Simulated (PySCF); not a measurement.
Gas-phase reaction: 2 Sn(OH)₂ + O₂ = 2 SnO₂ + 2 H₂O

Energies from PySCF, thermal terms from the rigid-rotor harmonic-oscillator model, ideal gas at 1 bar. † marks an energy on the PBE0/def2-TZVP geometry and frequencies. MP2 and CCSD(T) freeze the core. Open shells (unrestricted): O₂ (multiplicity 3); the rest are closed-shell singlets. Sn: scalar-relativistic def2 core potential, no spin-orbit coupling. Sn(OH)₂, SnO₂: computed as isolated molecules; such fragments, hydroxides, amides, oligomers or adducts are transient or little studied in the gas. MP2 isn't extrapolated to the basis-set limit; its ΔH°(298 K) is 380.2 kJ in def2-SVP and 289.5 kJ in def2-TZVPP. CCSD(T) isn't extrapolated to the basis-set limit; its ΔH°(298 K) is 439.4 kJ in def2-SVP and 350.9 kJ in def2-TZVPP. The harmonic model lacks anharmonicity and excited electronic states, which grow with temperature; levels with a mode under 35 cm⁻¹ are left out. Internal rotation in Sn(OH)₂ is treated as a harmonic vibration of one conformer, which makes the entropy rough. Warning, large T1 diagnostic: SnO₂ (CCSD(T)/def2-SVP†).

ΔH° and ΔS° at 298 K: BLYP/def2-TZVP† 336 kJ, 94 J/K; CCSD(T)/def2-SVP† 439 kJ, 94 J/K; HF/def2-TZVP† 644 kJ, 94 J/K; M06-2X/def2-TZVP† 453 kJ, 94 J/K; MP2/def2-SVP† 380 kJ, 94 J/K.

With the heat capacities included, give log10 K (1 bar) at 500, 800, 1400, 1800, 2000 K from BLYP/def2-TZVP†, CCSD(T)/def2-SVP†, HF/def2-TZVP†, M06-2X/def2-TZVP†, MP2/def2-SVP†.


| T (K) | BLYP/def2-TZVP† | CCSD(T)/def2-SVP† | HF/def2-TZVP† | M06-2X/def2-TZVP† | MP2/def2-SVP† |
|---|---|---|---|---|---|
| 500 | -30.2 | -41.0 | -62.4 | -42.5 | -34.8 |
| 800 | -17.2 | -24.0 | -37.3 | -24.9 | -20.1 |
| 1400 | -8.1 | -11.9 | -19.6 | -12.5 | -9.7 |
| 1800 | -5.5 | -8.4 | -14.4 | -8.8 | -6.7 |
| 2000 | -4.5 | -7.2 | -12.6 | -7.6 | -5.7 |
